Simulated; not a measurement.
## Worked example: self-consistent single point of YbGe₂ (P6_222, 9 atoms in the cell) in the unnamed code

Computed with PBE (plane waves, PAW; the unnamed code).

This input was run:

Input for the unnamed code:
```yaml
crystal:
  lattice:
    - [5.309446, 0.000000, 0.000000]
    - [-2.654723, 4.598115, 0.000000]
    - [0.000000, 0.000000, 7.636410]
  atoms:
    - { symbol: Yb, position_ang: [2.654723, 0.000000, 0.000000], spin: 1.0 }
    - { symbol: Yb, position_ang: [1.327362, 2.299057, 2.545467], spin: 1.0 }
    - { symbol: Yb, position_ang: [-1.327362, 2.299057, 5.090943], spin: 1.0 }
    - { symbol: Ge, position_ang: [0.000000, 1.522804, 0.000000] }
    - { symbol: Ge, position_ang: [3.990659, 0.761402, 2.545467] }
    - { symbol: Ge, position_ang: [1.335936, 3.836713, 5.090943] }
    - { symbol: Ge, position_ang: [2.654723, 3.075311, 0.000000] }
    - { symbol: Ge, position_ang: [-1.335936, 3.836713, 2.545467] }
    - { symbol: Ge, position_ang: [1.318787, 0.761402, 5.090943] }
basis:
  ecutwfc: 30.9 Ry
kpoints:
  mp_grid: { grid: [4, 4, 3] }
hamiltonian:
  xc: pbe
  pseudopotentials: { kind: paw }
magnetization:
  spin_polarized: true
scf:
  occupations: { method: gaussian, width: 0.0037 Ry }
output:
  forces: true
  eigenvalues: true
  stress: true
```

Output (repeated stretches shortened):

```
WARN the atoms were moved onto the symmetric positions of the space group found under crystal.symmetry.tolerance 1.0e-5 (fractional …
WARN where an SCF of this run starts from atoms to list the orders of its open shells, Yb (sites 0, 1, 2, from 0) starts with 0.44 μB on its 4f shell and 0.44 …
WARN dft: RAYON_NUM_THREADS=1 ignored (pool sized by the plan → 1); use --threads N
Pseudopotentials: kind: paw
Pseudopotential: Yb, paw, valence charge 24
Pseudopotential: Ge, paw, valence charge 14
Crystal: 9 atoms, lattice volume = 186.431 Å³
Basis set: ecut = 420.4159175005146 eV, 3631 PW (Γ), exchange–correlation on 72×72×108 points (8 copies of the dense FFT grid, shifted against one another)
Bands: 96, of which v1, the nominal top of the filled ones, is band 78 counted from 1 (77 counted from 0)
Symmetry: 12 space group operations
Space group: P6222 (ITA 180), of the structure as read, at distance tolerance 5.7e-5 Å
Magnetic group: BNS 180.167 (UNI 1397), of the structure as read, at distance tolerance 5.7e-5 Å
k-points: 8 of 48
Initial density: superposition of atomic densities (chi_scale 0.1, normalization cell)
Starting moments: Σ|m| = 3 μB on 3 of 9 sites
Initial wavefunctions: pseudopotential atomic-orbital guess
Eigensolver: davidson
Functional: x = pbe(κ = 0.804, μ = 0.2195149727645171), c = pbe(β = 0.06672455060314922)
iter 1 solved again at ethr=6.79e-4 eV; its pass at ethr=3.10e-3 eV (dr2=1.06e0 eV) is discarded
SCF iter   1: F=—  HF=-67157.475827 eV  |F-HF|=—  |Δ(HF+E_count)|=         —  Δρ=3.45e-2 (↑3.45e-2 ↓1.59e-2)  dr2=1.07e0  dr2_m=9.16e-1  M=0.741 μB ∫|m|=0.741 μB  β_m=0.30  ethr=6.79e-4  ⟨swp⟩=2.1  Hψ=7592  notcnv=0
Mixer restart at iter 1: flushing history
all-band conjugate gradients solve this SCF's bands
preconditioner: auto → Kerker (q_TF=auto, 2.648 Å⁻¹)
spin=Collinear: Kerker preconditioning applied to the charge; magnetization (m = ρ↑ − ρ↓) channel mixes plain (no charge-response kernel on spin).
SCF iter   2: F=—  HF=-67157.322234 eV  |F-HF|=—  |Δ(HF+E_count)|=   1.54e-1  Δρ=2.19e-2 (↑2.19e-2 ↓1.61e-2)  dr2=3.58e-1  dr2_m=5.32e-1  M=0.576 μB ∫|m|=0.576 μB  β_m=0.55  ethr=6.79e-4  ⟨swp⟩=3.0  Hψ=2983  notcnv=0
   [... lines left out ...]
SCF iter  11: F=—  HF=-67157.261239 eV  |F-HF|=—  |Δ(HF+E_count)|=   8.98e-7  Δρ=2.59e-6 (↑1.59e-6 ↓2.59e-6)  dr2=3.83e-8  dr2_m=7.45e-10  M=0.000 μB ∫|m|=0.000 μB  β_m=1.00  ethr=4.04e-10  ⟨swp⟩=2.9  Hψ=2996  notcnv=0  defer=176
SCF iter  12: F=—  HF=-67157.261239 eV  |F-HF|=—  |Δ(HF+E_count)|=   1.85e-8  Δρ=1.73e-6 (↑1.73e-6 ↓1.14e-6)  dr2=1.40e-8  dr2_m=1.65e-10  M=0.000 μB ∫|m|=0.000 μB  β_m=0.94  ethr=2.46e-11  ⟨swp⟩=3.0  Hψ=4038  notcnv=0  defer=176
SCF iter  13: F=—  HF=-67157.261239 eV  |F-HF|=—  |Δ(HF+E_count)|=   1.74e-8  Δρ=5.83e-7 (↑5.83e-7 ↓4.21e-7)  dr2=1.64e-9  dr2_m=1.37e-11  M=0.000 μB ∫|m|=0.000 μB  β_m=0.97  ethr=8.97e-12  ⟨swp⟩=2.8  Hψ=2925  notcnv=0  defer=176
SCF iter  14: F=-67157.261239 eV  HF=-67157.261239 eV  |F-HF|=3.74e-8  |Δ(HF+E_count)|=   5.79e-9  Δρ=2.05e-6 (↑2.05e-6 ↓2.03e-6)  dr2=2.96e-8  dr2_m=2.72e-13  M=0.000 μB ∫|m|=0.000 μB  ethr=1.05e-12  ⟨swp⟩=8.0  Hψ=7883  notcnv=0
SCF 1 converged in 14 iterations: F = -67157.261239 eV  dr2 = 2.96e-8
WARN: the starting moments were not kept: the SCF closed with an absolute magnetisation of 2.1e-6 μB, where they sum to 3 μB in size (3 sites) …
SCF converged after 14 iterations
Magnetization: 0.0000 μB (78.0000 up, 78.0000 down)
Absolute magnetization: 0.0000 μB (∫|ρ↑−ρ↓|, with the PAW one-centre terms)
Spin contamination: 0.0000 ħ² per cell (⟨S²⟩ above its minimum at these occupations)
Per-site moments (μB) at R_I (Å): [(-3.3290286308561656e-8, 1.226719484877517), (-3.3290286092263786e-8, 1.2267194848775165), (-3.3290286620331475e-8, 1.2267194848775165), (8.019269008428099e-8, 1.2235580001551511), (8.019269041543579e-8, [...]
Free energy (F): -67157.261239 eV
Harris-Foulkes:  -67157.261239 eV  (|F-HF|=3.74e-8)
Internal energy: -67157.251128 eV  (E = F + TS)
E sigma→0 (E₀):  -67157.256184 eV
Entropy (-TS):   -0.010111 eV (-1.123 meV/atom)
Fermi energy:    12.736362 eV
--- Per-component energies (eV) ---
  E_band       = -346.620459
  E_kinetic    = 1754.943904
  E_local      = -29666.947793  (includes V_loc(G=0)·N_el)
  E_nonlocal   = 4107.113373
  E_hartree    = 12970.927733
  E_xc         = -956.144537
  E_vxc        = -1014.343301  (∫ρ·V_xc dr)
  E_paw        = -34146.088695  (= ΣΔE_a)
  E_vpaw       = -1469.215761  (= ΣTr[D̂ρ^β])
  E_aug_tail   = 0.001959  (compensation charges beyond the density's cutoff)
  E_ewald      = -21221.057073
  E_smearing   = -0.010111  (= −TS)
  E_closure    = -0.000000  (closes the sum)
  Σ components = -67157.261239   (vs F -67157.261239, Δ=0.00e0)
   [... lines left out ...]
  max |Σ_I F_I| component: 8.33e-17 eV/Å
--- Stress (GPa, compression-positive) ---
        1.907428       0.000000      -0.000000
        0.000000       1.907428       0.000000
       -0.000000       0.000000       3.165889
  P = ⅓ Tr σ = 2.3269 GPa (23.269 kbar)
  The stress holds the Pulay correction. Without it, at fixed plane waves, as pw.x and ABINIT print it: P = 2.2954 GPa
--- Band table (eV; the first three rows and the last of 16) ---
  k-point 0 ↑: bands = ["-38.5028", "-38.4931", "-38.4931", "-11.5092", "-11.5010", "-11.5010", "-11.4953", "-11.4884", "-11.4884", "-11.4805", "-11.4805", "-11.4805", "-11.4744", "-11.4744", "-11.4640", "-11.4640", "-11.4615", "-11.4513", [...]
  k-point 1 ↑: bands = ["-38.5013", "-38.4974", "-38.4903", "-11.5015", "-11.5009", "-11.4977", "-11.4957", "-11.4895", "-11.4854", "-11.4836", "-11.4833", "-11.4829", "-11.4815", "-11.4667", "-11.4648", "-11.4641", "-11.4578", "-11.4540", [...]
  k-point 2 ↑: bands = ["-38.5015", "-38.4943", "-38.4931", "-11.5160", "-11.5027", "-11.5010", "-11.4997", "-11.4990", "-11.4876", "-11.4858", "-11.4776", "-11.4735", "-11.4706", "-11.4676", "-11.4635", "-11.4562", "-11.4552", "-11.4479", [...]
  k-point 7 ↓: bands = ["-38.4995", "-38.4963", "-38.4931", "-11.5072", "-11.5007", "-11.4959", "-11.4946", "-11.4875", "-11.4852", "-11.4833", "-11.4791", "-11.4756", "-11.4687", "-11.4686", "-11.4582", "-11.4560", "-11.4506", "-11.4453", [...]
```

The run converged in 14 iterations.

The starting cell was generated: these elements placed on a structure prototype, without a prior relaxation; it need not be a known phase or ordering of this composition. Spin-orbit coupling is off. The starting moments vanished: the run ended non-magnetic, which need not be the lowest state. The program warned that a starting moment was not kept. The unnamed code's pressure includes its estimate of the finite-basis (Pulay) stress.
